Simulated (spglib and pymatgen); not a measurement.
This cell was written in a non-standard basis with a shifted origin.

```xyz
24
Lattice="-10.8577 1.1661 -2.5441 -9.8310 4.6954 -5.3085 -8.5796 -2.3988 -13.9009" Properties=species:S:1:pos:R:3 pbc="T T T"
Ca   -16.9677     0.6970   -15.3022
Ca   -20.8530     2.3002   -14.6985
Ca   -13.8806     2.7374   -11.5507
Ca   -17.4768     3.0637   -12.4697
Ca    -6.2189     0.5689    -3.8217
Ca   -13.3715     0.3707   -14.3832
Ca   -11.1343     2.9166    -6.4760
Ni   -14.2696     4.0843    -6.1497
Ni   -18.7616     2.3295   -17.7102
Ni    -7.9991     1.7489    -6.8023
Ni   -12.0866     1.1049    -9.1427
Sn    -9.5750     0.7733    -8.6332
Sn   -16.5026     2.0086    -9.6291
Sn   -25.2034     2.5919   -19.7678
Sn   -22.0651     4.5761   -12.2431
Sn    -8.1906     3.3723    -4.8009
Sn   -12.8484    -0.2470   -11.1516
Sn    -9.4711     0.3885    -5.2600
Sn   -19.6409     0.0244   -17.1539
Sn    -8.1689    -1.0140   -10.3928
Sn   -15.9375    -0.0475   -12.0442
Sn   -14.0781     2.4609    -8.1512
Sn   -21.2733     2.6612   -18.2196
Sn    -2.9667     0.7493    -2.3835
```

Find the space group, the conventional cell and the occupied Wyckoff positions.

Tetragonal, point group 4/m, Pearson symbol tP24; the primitive cell holds 24 atoms. Sites, in one of the equivalent choices of origin:

Space group P4/m (No. 83); a = b = 11.2126 Å, c = 4.5992 Å, α = β = γ = 90.00°

| atom | site | symmetry | x | y | z |
|---|---|---|---|---|---|
| Ca | 4j | m.. | 0.1704 | 0.1618 | 0.0000 |
| Ca | 1d | 4/m.. | 0.5000 | 0.5000 | 0.5000 |
| Ca | 2e | 2/m.. | 0.0000 | 0.5000 | 0.0000 |
| Ni | 4k | m.. | 0.2250 | 0.3806 | 0.5000 |
| Sn | 4k | m.. | 0.0190 | 0.2867 | 0.5000 |
| Sn | 4k | m.. | 0.3891 | 0.2161 | 0.5000 |
| Sn | 4j | m.. | 0.3083 | 0.4239 | 0.0000 |
| Sn | 1b | 4/m.. | 0.0000 | 0.0000 | 0.5000 |

Structure: Materials Project mp-31158, relaxed with DFT. By spglib and pymatgen, symprec 0.01 Å.
